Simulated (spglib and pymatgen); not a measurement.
The cell below is in an arbitrary setting: basis, origin, orientation and order of atoms are not standard.

```xyz
22
Lattice="0.0000 0.0000 10.5727 0.0000 -5.2864 -5.2864 5.2864 10.5727 5.2864" Properties=species:S:1:pos:R:3 pbc="T T T"
Gd     4.2879     5.3858     3.7334
Gd     1.6447     2.7426     9.0198
Gd     1.6447     0.0994     1.0903
Gd     4.2879     8.0290     6.3766
O      0.7143     1.4210     5.0550
O      0.3232    -3.4742    -2.8745
O      2.9663     4.4554    10.3414
O      2.9663     1.4210    -0.2313
O      0.3232    -1.2222     2.4118
O      0.3232    -1.2222     5.4462
O      0.3232    -4.2565     2.4118
O      2.9663     1.4210     7.3070
O      2.9663     1.4210     2.8030
O      3.3575     4.0642     7.6982
O      2.9663     3.6730     5.0550
O      5.2183     6.7074    10.3414
O      2.5751     4.0642     2.4119
O      0.3232    -1.2222    -0.6225
Zr     4.2879     5.3858     9.0198
Zr     1.6447     2.7426     3.7334
Zr     1.6447     0.0994     6.3766
Zr     4.2879     8.0290    11.6630
```

Task: Reduce this cell to its standard setting and name the space group.

Result: Cubic, point group m-3m, Pearson symbol cF88; the primitive cell holds 22 atoms. Sites, in one of the equivalent choices of origin:

Space group Fd-3m, origin choice 1 (No. 227); a = 10.573 Å, b = 10.573 Å, c = 10.573 Å, α = 90.00°, β = 90.00°, γ = 90.00°

```tsv
atom	site	symmetry	x	y	z
Gd	16d	.-3m	0.6250	0.6250	0.6250
Zr	16c	.-3m	0.1250	0.1250	0.1250
O	48f	2.mm	0.0000	0.0000	0.2130
O	8b	-43m	0.5000	0.5000	0.5000
```

Coordinates from mp-757233 of the Materials Project (computed, not measured). By spglib and pymatgen, symprec 0.01 Å.
